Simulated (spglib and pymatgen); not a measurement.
Space group P2₁/m (No. 11); a = 5.603 Å, b = 5.946 Å, c = 7.297 Å, α = 90.00°, β = 100.16°, γ = 90.00°

| atom | site | symmetry | x | y | z |
|---|---|---|---|---|---|
| Cs | 2e | m | 0.0138 | 0.2500 | 0.7153 |
| H | 2b | -1 | 0.5000 | 0.0000 | 0.0000 |
| S | 2e | m | 0.4544 | 0.2500 | 0.2407 |
| O | 4f | 1 | 0.3777 | 0.0433 | 0.1168 |
| O | 2e | m | 0.3126 | 0.2500 | 0.3892 |
| O | 2e | m | 0.7180 | 0.2500 | 0.2987 |

Task: List all atoms of the conventional cell.

Result: 14 atoms, in fractional coordinates:

```json
[
 {"atom": "Cs", "x": "0.0138", "y": "0.2500", "z": "0.7153"},
 {"atom": "Cs", "x": "0.9862", "y": "0.7500", "z": "0.2847"},
 {"atom": "H", "x": "0.5000", "y": "0.0000", "z": "0.0000"},
 {"atom": "H", "x": "0.5000", "y": "0.5000", "z": "0.0000"},
 {"atom": "S", "x": "0.4544", "y": "0.2500", "z": "0.2407"},
 {"atom": "S", "x": "0.5456", "y": "0.7500", "z": "0.7593"},
 {"atom": "O", "x": "0.3777", "y": "0.0433", "z": "0.1168"},
 {"atom": "O", "x": "0.3777", "y": "0.4567", "z": "0.1168"},
 {"atom": "O", "x": "0.6223", "y": "0.5433", "z": "0.8832"},
 {"atom": "O", "x": "0.6223", "y": "0.9567", "z": "0.8832"},
 {"atom": "O", "x": "0.3126", "y": "0.2500", "z": "0.3892"},
 {"atom": "O", "x": "0.6874", "y": "0.7500", "z": "0.6108"},
 {"atom": "O", "x": "0.2820", "y": "0.7500", "z": "0.7013"},
 {"atom": "O", "x": "0.7180", "y": "0.2500", "z": "0.2987"}
]
```

The structure is the DFT-relaxed one (GGA, GGA+U or r2SCAN) of Materials Project entry mp-557752. Worked out with spglib and pymatgen to 0.01 Å.
